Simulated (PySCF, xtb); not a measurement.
p-xylylene (C8H8), SMILES C=c1ccc(=C)cc1.

GFN2-xTB (xtb 6.7.1) at its own geometry gives an orbital gap of 2.17 eV and a dipole moment of 0.00 D.

Geometry: B3LYP-D3(BJ)/def2-SVP.

Q: What does PBE/def2-TZVP (PySCF) give? (An estimate is asked for; the answer gives what the named calculation found.)

A: gap 2.47 eV (levels -5.10 and -2.64 eV), dipole 0.00 D.
